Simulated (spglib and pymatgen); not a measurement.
```
CELL_PARAMETERS angstrom
      0.00000     5.65541     5.65541
      5.65541     0.00000     5.65541
      5.65541     5.65541     0.00000
ATOMIC_POSITIONS crystal
  K  0.00000 0.00000 0.00000
  Cs 0.25000 0.25000 0.25000
  Cs 0.75000 0.75000 0.75000
  Ho 0.50000 0.50000 0.50000
  Cl 0.73262 0.26738 0.26738
  Cl 0.26738 0.73262 0.73262
  Cl 0.26738 0.73262 0.26738
  Cl 0.73262 0.26738 0.73262
  Cl 0.26738 0.26738 0.73262
  Cl 0.73262 0.73262 0.26738
```

### Question
Compute the reciprocal basis b1, b2, b3 (a_i·b_j = 2π δ_ij).

### Answer
rows in 1/Å:
```
-0.5555   0.5555   0.5555
 0.5555  -0.5555   0.5555
 0.5555   0.5555  -0.5555
```

Zone volume 0.6857 Å⁻³.

### Question
Reduce the Γ-centred 4×4×4 Monkhorst–Pack mesh by symmetry and time reversal: how many points are left?

### Answer
8 of 64.

### Question
Which high-symmetry points and path would a band plot use?

### Answer
This is not unique; one that fits is the path of Hinuma et al. (seekpath, lattice type cF2): Γ–X, X–U, K–Γ, Γ–L, L–W, W–X.

```tsv
point	k1	k2	k3
Γ	0.0000	0.0000	0.0000
X	0.5000	0.0000	0.5000
U	0.6250	0.2500	0.6250
K	0.3750	0.3750	0.7500
L	0.5000	0.5000	0.5000
W	0.5000	0.2500	0.7500
```

Structure: Materials Project mp-1207104, relaxed with DFT. By spglib and pymatgen, symprec 0.01 Å.
